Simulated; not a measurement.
A self-consistent single point of a (100) slab of MgH2 (cut from a parent of space group no. 136; 12 atoms in the cell) with the unnamed code.

Computed with PBE, PAW files (plane waves; the unnamed code).

The change in words: vacuum of 4 angstrom (first run: 14 Å). Reference geometry:
```xyz
12
Lattice="4.5336 0.0000 0.0000 0.0000 3.0291 0.0000 0.0000 0.0000 22.5775" Properties=species:S:1:pos:R:3 pbc="T T T"
Mg     0.0000     0.0000    10.1554
Mg     2.2668     1.5145     7.8886
H      1.3782     0.0000     7.0000
H      0.8886     1.5145     9.2668
H      3.6450     1.5145    11.0440
H      3.1554     0.0000     8.7772
Mg     0.0000     0.0000    14.6889
Mg     2.2668     1.5145    12.4222
H      1.3782     0.0000    11.5336
H      0.8886     1.5145    13.8004
H      3.6450     1.5145    15.5775
H      3.1554     0.0000    13.3107
```

Reference input (self-consistent single point, DFT, PBE, plane waves, PAW files): basis.ecutwfc = 420 eV; kpoints.mp_grid.grid = 5 7 1; hamiltonian.xc = pbe; hamiltonian.pseudopotentials = {kind: paw} (the program's default PAW files); scf.occupations.method = fermi_dirac; scf.occupations.width = 0.01 eV. This run's input differs from it in these lines:

Input for the unnamed code:
```diff
@@ -4,16 +4,16 @@
     - [0.00000000, 3.02906000, 0.00000000]
-    - [0.00000000, 0.00000000, 22.57749200]
+    - [0.00000000, 0.00000000, 12.57750500]
   atoms:
-    - { symbol: Mg, position_ang: [0.00000000, 0.00000000, 10.15537848] }
-    - { symbol: Mg, position_ang: [2.26678000, 1.51453000, 7.88859828] }
-    - { symbol: H, position_ang: [1.37820224, 0.00000000, 6.99999335] }
-    - { symbol: H, position_ang: [0.88857776, 1.51453000, 9.26679613] }
-    - { symbol: H, position_ang: [3.64498224, 1.51453000, 11.04398341] }
-    - { symbol: H, position_ang: [3.15535776, 0.00000000, 8.77720321] }
-    - { symbol: Mg, position_ang: [0.00000000, 0.00000000, 14.68889372] }
-    - { symbol: Mg, position_ang: [2.26678000, 1.51453000, 12.42220383] }
-    - { symbol: H, position_ang: [1.37820224, 0.00000000, 11.53359890] }
-    - { symbol: H, position_ang: [0.88857776, 1.51453000, 13.80037910] }
-    - { symbol: H, position_ang: [3.64498224, 1.51453000, 15.57749865] }
-    - { symbol: H, position_ang: [3.15535776, 0.00000000, 13.31069587] }
+    - { symbol: Mg, position_ang: [0.00000000, 0.00000000, 5.15538095] }
+    - { symbol: Mg, position_ang: [2.26678000, 1.51453000, 2.88860011] }
+    - { symbol: H, position_ang: [1.37820224, 0.00000000, 1.99999938] }
+    - { symbol: H, position_ang: [0.88857776, 1.51453000, 4.26680537] }
+    - { symbol: H, position_ang: [3.64498224, 1.51453000, 6.04399425] }
+    - { symbol: H, position_ang: [3.15535776, 0.00000000, 3.77721341] }
+    - { symbol: Mg, position_ang: [0.00000000, 0.00000000, 9.68890489] }
+    - { symbol: Mg, position_ang: [2.26678000, 1.51453000, 7.42221210] }
+    - { symbol: H, position_ang: [1.37820224, 0.00000000, 6.53361137] }
+    - { symbol: H, position_ang: [0.88857776, 1.51453000, 8.80037963] }
+    - { symbol: H, position_ang: [3.64498224, 1.51453000, 10.57750562] }
+    - { symbol: H, position_ang: [3.15535776, 0.00000000, 8.31069963] }
 basis:
```

Output, abridged:

```
SCF iter   1: F=—  HF=-7825.835091 eV  |F-HF|=—  |Δ(HF+E_count)|=         —  Δρ=6.71e-2  dr2=7.92e0  ethr=3.10e-3  ⟨swp⟩=6.8  Hψ=2030  notcnv=0  defer=7
all-band conjugate gradients solve this SCF's bands
preconditioner: auto → Resta (q_TF=auto, 2.204 Å⁻¹)
SCF iter   2: F=—  HF=-7823.696192 eV  |F-HF|=—  |Δ(HF+E_count)|=    2.14e0  Δρ=2.94e-2  dr2=1.78e0  ethr=3.10e-3  ⟨swp⟩=2.0  Hψ=705  notcnv=0  defer=63
   [... lines left out ...]
SCF iter   5: F=—  HF=-7823.227379 eV  |F-HF|=—  |Δ(HF+E_count)|=   1.31e-3  Δρ=1.88e-4  dr2=1.23e-4  ethr=4.22e-6  ⟨swp⟩=2.9  Hψ=636  notcnv=0  defer=63
SCF iter   6: F=—  HF=-7823.227666 eV  |F-HF|=—  |Δ(HF+E_count)|=   2.87e-4  Δρ=5.44e-5  dr2=6.96e-6  ethr=2.56e-7  ⟨swp⟩=2.0  Hψ=571  notcnv=0  defer=63
SCF iter   7: F=—  HF=-7823.227661 eV  |F-HF|=—  |Δ(HF+E_count)|=   4.57e-6  Δρ=8.91e-6  dr2=2.37e-7  ethr=1.45e-8  ⟨swp⟩=2.0  Hψ=549  notcnv=0  defer=63
SCF iter   8: F=-7823.227661 eV  HF=-7823.227661 eV  |F-HF|=1.57e-8  |Δ(HF+E_count)|=   4.17e-7  Δρ=2.18e-6  dr2=1.09e-8  ethr=2.08e-10  ⟨swp⟩=14.2  Hψ=2512  notcnv=0
SCF 1 converged in 8 iterations: F = -7823.227661 eV  dr2 = 1.09e-8
Free energy (F): -7823.227661 eV
Internal energy: -7823.227661 eV  (E = F + TS)
E sigma→0 (E₀):  -7823.227661 eV
Fermi energy:    1.713779 eV
--- Forces (eV/Å), atoms counted from 1 ---
  atom   1  Mg     0.06005825     0.00000000    -0.00331216
  atom   2  Mg    -0.81399108    -0.00000000    -0.01910562
  atom   3  H      0.48837424     0.00000000     0.04548074
  atom   4  H      0.00588500     0.00000000     0.05204718
  atom   5  H      0.01236011    -0.00000000    -0.02855946
  atom   6  H      0.24732417     0.00000000    -0.04928618
  atom   7  Mg    -0.81399108    -0.00000000     0.01910562
  atom   8  Mg     0.06005825     0.00000000     0.00331216
  atom   9  H      0.01236011    -0.00000000     0.02855946
   [... lines left out ...]
  atom  12  H      0.00588500     0.00000000    -0.05204718
--- Stress (GPa, compression-positive) ---
       -1.088256       0.000000       0.000000
        0.000000      -3.072031       0.000000
        0.000000       0.000000      -0.401064
  P = ⅓ Tr σ = -1.5205 GPa (-15.205 kbar)
  The stress holds the Pulay correction. Without it, at fixed plane waves, as pw.x and ABINIT print it: P = -1.5888 GPa
```

The run converged in 8 iterations. Against the reference run the free energy drops by 1.3 meV/atom, the largest force hardly changes (0.824 to 0.814 eV/Å) and the gap on the mesh goes from 3.360 to 3.382 eV.

The starting cell has typed, rounded lattice constants, without a prior relaxation at this level. The slab is cut from that crystal, and its faces are unrelaxed. Its lattice was rescaled by up to half a per cent.
